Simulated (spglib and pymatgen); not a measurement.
Zr₃Ni₃Sb₄: a form to analyse

This cell was written in a non-standard basis with a shifted origin.

```
CELL_PARAMETERS angstrom
    -10.65681    -2.32164    -6.81131
     -2.31586    -5.23467     5.40758
      5.10496     7.34148     1.64856
ATOMIC_POSITIONS crystal
  Ni 0.26066 0.66470 0.47587
  Ni 0.38566 0.41470 0.85087
  Ni 0.13566 0.91470 0.85087
  Ni 0.88566 0.16470 0.47587
  Ni 0.63566 0.16470 0.72587
  Ni 0.76066 0.66470 0.72587
  Sb 0.01066 0.00180 0.35087
  Sb 0.51066 0.82760 0.01377
  Sb 0.67356 0.82760 0.51377
  Sb 0.17356 0.32760 0.01377
  Sb 0.51066 0.32760 0.51377
  Sb 0.34776 0.00180 0.52507
  Sb 0.84776 0.50180 0.52507
  Sb 0.01066 0.50180 0.35087
  Zr 0.13566 0.16470 0.22587
  Zr 0.88566 0.41470 0.85087
  Zr 0.26066 0.66470 0.97587
  Zr 0.63566 0.91470 0.85087
  Zr 0.76066 0.66470 0.22587
  Zr 0.38566 0.16470 0.97587
```

Task: What is the symmetry of this crystal? Give space group, standard cell and sites.

Result: Cubic, point group -43m, Pearson symbol cI40; the primitive cell holds 20 atoms. Sites, in one of the equivalent choices of origin:

Space group I-43d (No. 220); a = b = c = 9.0926 Å, α = β = γ = 90.00°

```csv
atom,site,symmetry,x,y,z
Zr,12a,-4..,0.0000,0.2500,0.3750
Ni,12b,-4..,0.1250,0.5000,0.2500
Sb,16c,.3.,0.0815,0.0815,0.0815
```

The structure is the DFT-relaxed one (GGA, GGA+U or r2SCAN) of Materials Project entry mp-17926. By spglib and pymatgen, symprec 0.01 Å.
